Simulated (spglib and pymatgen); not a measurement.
An unreduced description of a crystal follows.

```xyz
16
Lattice="4.6638 10.2281 -6.2307 -0.9558 -6.8559 1.2861 0.7682 0.6002 -9.0397" Properties=species:S:1:pos:R:3 pbc="T T T"
Ca     4.0780     5.2341   -12.0663
Ca     3.2254     2.4322    -5.5167
Li     2.7647     4.3121    -9.5346
Li    -0.3736    -5.0092     0.4234
Li     3.0131     2.4474   -11.7756
Li     0.9604    -2.4242    -6.0394
Li     1.6792    -0.1376    -5.3127
Li     0.8306    -0.0180    -3.1036
Mn     4.3039     8.1919   -10.1897
Mn     3.9553     6.3303    -8.6794
N      1.4028    -1.9279    -4.0542
N      1.2367    -0.6339    -7.2979
N      2.5571     2.6786    -8.0670
N      1.0382     1.6155    -4.5713
N      0.0922    -3.3606    -0.9659
N      2.5473     0.7988   -10.3863
```

Determine the space group and list the independent atoms.

Trigonal, point group -3, Pearson symbol hR16; the primitive cell holds 16 atoms. Sites, in one of the equivalent choices of origin:

Space group R-3, hexagonal axes (No. 148); a = 5.753 Å, b = 5.753 Å, c = 18.624 Å, α = 90.00°, β = 90.00°, γ = 120.00°

```tsv
atom	site	symmetry	x	y	z
Li	18f	1	0.3924	0.0236	0.1289
Ca	6c	3.	0.0000	0.0000	0.3374
Mn	6c	3.	0.0000	0.0000	0.0650
N	18f	1	0.3698	0.0310	0.2470
```

Structure: Materials Project mp-569112, relaxed with DFT. By spglib and pymatgen, symprec 0.01 Å.
